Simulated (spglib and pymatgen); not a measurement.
# La₉Sb₅CO₄: one structure

Space group P4/n, origin choice 1 (No. 85); a = b = 10.5849 Å, c = 9.4448 Å, α = β = γ = 90.00°

```
atom  site  symmetry       x       y       z
----  ----  --------  ------  ------  ------
La      2c       4..  0.5000  0.0000  0.3226
La      8g         1  0.2034  0.1038  0.6591
La      8g         1  0.0794  0.2738  0.0016
Sb      2c       4..  0.0000  0.5000  0.3078
Sb      8g         1  0.1955  0.0979  0.3018
C       2c       4..  0.5000  0.0000  0.0733
O       8g         1  0.2759  0.3791  0.0968
```

Q: Which lines does a powder of this crystal give with Co Kα radiation (λ = 1.79026 Å)?

A: Simulated powder pattern, Co Kα, λ = 1.79026 Å (kinematic, ideal powder, no thermal factors, no anomalous dispersion; the 30 strongest lines at most, above 1 %, up to 2θ = 90°):

```
2θ (°)  I/Imax (%)          hkl
------  ----------  -----------
19.47          3.1        (200)
27.68          4.8        (220)
29.82          8.8        (221)
31.02           46  (130)+(310)
32.96           94  (131)+(311)
33.04           67        (003)
35.54          6.8        (222)
38.27          100  (132)+(312)
39.93           12  (213)+(123)
44.44           65  (420)+(240)
45.95           21  (133)+(313)
50.05          3.3  (422)+(242)
55.28           16  (134)+(314)
56.48           52  (423)+(243)
60.28          4.4  (351)+(531)
61.27          5.9  (503)+(343)
61.36          4.8  (215)+(125)
63.78          3.3  (352)+(532)
64.67           19  (260)+(620)
65.93           26  (135)+(315)
69.31          5.4        (006)
69.39          3.3  (353)+(533)
73.45           10  (710)+(550)
73.64          3.9  (216)+(126)
74.52           12  (551)+(711)
74.56           21        (263)
77.70           19  (552)+(712)
78.85          4.7  (345)+(505)
82.92           11  (713)+(553)
86.15           11  (426)+(246)
```

The structure is the DFT-relaxed one (GGA, GGA+U or r2SCAN) of Materials Project entry mp-1196632. Worked out with spglib and pymatgen to 0.01 Å.
